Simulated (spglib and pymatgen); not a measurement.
Simulated powder pattern, Cu Kα1, λ = 1.54056 Å (kinematic, ideal powder, no thermal factors, no anomalous dispersion; the 14 strongest lines at most, above 1 %, up to 2θ = 90°):

```json
[
 {"2θ (°)": "25.13", "I/Imax (%)": "100"},
 {"2θ (°)": "26.18", "I/Imax (%)": "31"},
 {"2θ (°)": "27.18", "I/Imax (%)": "70"},
 {"2θ (°)": "29.08", "I/Imax (%)": "60"},
 {"2θ (°)": "30.00", "I/Imax (%)": "24"},
 {"2θ (°)": "31.76", "I/Imax (%)": "92"},
 {"2θ (°)": "31.78", "I/Imax (%)": "67"},
 {"2θ (°)": "32.61", "I/Imax (%)": "52"},
 {"2θ (°)": "32.64", "I/Imax (%)": "35"},
 {"2θ (°)": "36.60", "I/Imax (%)": "35"},
 {"2θ (°)": "37.36", "I/Imax (%)": "50"},
 {"2θ (°)": "44.25", "I/Imax (%)": "35"},
 {"2θ (°)": "46.78", "I/Imax (%)": "28"},
 {"2θ (°)": "57.66", "I/Imax (%)": "29"}
]
```

Q: Pick the candidate that matches the pattern.
A. BaGe3, I4/mmm (No. 139), a = b = 7.9254 Å, c = 12.9323 Å, α = β = γ = 90.00°
B. GeSe2, Fdd2 (No. 43), a = 12.3291 Å, b = 24.0320 Å, c = 7.9416 Å, α = β = γ = 90.00°
C. Ba3Ge4, P4₂/mnm (No. 136), a = b = 8.6781 Å, c = 12.2555 Å, α = β = γ = 90.00°
D. Ge3N4, P31c (No. 159), a = b = 8.2234 Å, c = 5.9460 Å, α = β = 90.00°, γ = 120.00°

A: C, Ba3Ge4, P4₂/mnm (No. 136), a = b = 8.6781 Å, c = 12.2555 Å, α = β = γ = 90.00°

Other candidates: BaGe3, DFT-relaxed, Materials Project mp-1105500; GeSe2, DFT-relaxed, Materials Project mp-1190257; Ge3N4, DFT-relaxed, Materials Project mp-672289.

Structure: Materials Project mp-21596, relaxed with DFT. Worked out with spglib and pymatgen to 0.01 Å.
